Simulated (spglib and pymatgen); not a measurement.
Simulated powder pattern, Cu Kα, λ = 1.54184 Å (kinematic, ideal powder, no thermal factors, no anomalous dispersion; the 14 strongest lines at most, above 1 %, up to 2θ = 90°):

| 2θ (°) | I/Imax (%) |
|---|---|
| 32.02 | 24 |
| 32.50 | 33 |
| 33.34 | 33 |
| 35.21 | 100 |
| 40.04 | 15 |
| 40.44 | 23 |
| 54.62 | 12 |
| 56.28 | 20 |
| 60.80 | 17 |
| 61.78 | 12 |
| 65.02 | 9.6 |
| 65.52 | 10 |
| 70.12 | 9.3 |
| 72.05 | 8.0 |

**Question.** Which structure gives this pattern?
A. Ho2B4C, Immm (No. 71), a = 3.2606 Å, b = 6.5707 Å, c = 7.4697 Å, α = β = γ = 90.00°
B. ErWC2, Pnma (No. 62), a = 5.6816 Å, b = 3.3407 Å, c = 10.7232 Å, α = β = γ = 90.00°
C. HoWC2, Pnma (No. 62), a = 5.6994 Å, b = 3.3603 Å, c = 10.7497 Å, α = β = γ = 90.00°
D. HoFeC2, Amm2 (No. 38), a = 3.5758 Å, b = 4.5186 Å, c = 5.9557 Å, α = β = γ = 90.00°

**Answer.** C, HoWC2, Pnma (No. 62), a = 5.6994 Å, b = 3.3603 Å, c = 10.7497 Å, α = β = γ = 90.00°

Other candidates: Ho2B4C, DFT-relaxed, Materials Project mp-1025183; ErWC2, DFT-relaxed, Materials Project mp-1188587; HoFeC2, DFT-relaxed, Materials Project mp-1018052.

Coordinates from mp-1181041 of the Materials Project (computed, not measured). By spglib and pymatgen, symprec 0.01 Å.
